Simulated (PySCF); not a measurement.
Gas-phase reaction: SiCl2 + ClO ⇌ SiOCl2 + Cl

Computed with PySCF and rigid-rotor harmonic-oscillator thermochemistry at 1 bar. † marks an energy on the PBE0/def2-TZVP geometry and frequencies; other levels use their own. Open shells (unrestricted): ClO (multiplicity 2, electronic degeneracy 4), Cl (multiplicity 2, electronic degeneracy 6); the rest are closed-shell singlets. Spin-orbit splitting is ignored; it lowers the true energy and changes the entropy of ClO, Cl. B3LYP is the form with VWN-RPA correlation. SiOCl2: computed as isolated molecules; such fragments, hydroxides, amides, oligomers or adducts are transient or little studied in the gas. The harmonic model lacks anharmonicity and excited electronic states, which grow with temperature; levels with a mode under 35 cm⁻¹ are left out.

ΔH° and ΔS° at 298 K: B3LYP/def2-TZVP† -244 kJ, -39 J/K; BLYP/def2-TZVP† -226 kJ, -39 J/K; M06-2X/def2-TZVP† -258 kJ, -39 J/K; PBE/def2-SVP -223 kJ, -38 J/K.

Problem. With the heat capacities included, give log10 K (1 bar) at 500, 800, 1400, 1600, 2500 K from B3LYP/def2-TZVP†, BLYP/def2-TZVP†, M06-2X/def2-TZVP†, PBE/def2-SVP.

Solution. 
| T (K) | B3LYP/def2-TZVP† | BLYP/def2-TZVP† | M06-2X/def2-TZVP† | PBE/def2-SVP |
|---|---|---|---|---|
| 500 | 23.5 | 21.6 | 25.0 | 21.3 |
| 800 | 14.0 | 12.8 | 14.9 | 12.7 |
| 1400 | 7.3 | 6.6 | 7.8 | 6.5 |
| 1600 | 6.2 | 5.6 | 6.6 | 5.5 |
| 2500 | 3.5 | 3.1 | 3.7 | 3.1 |
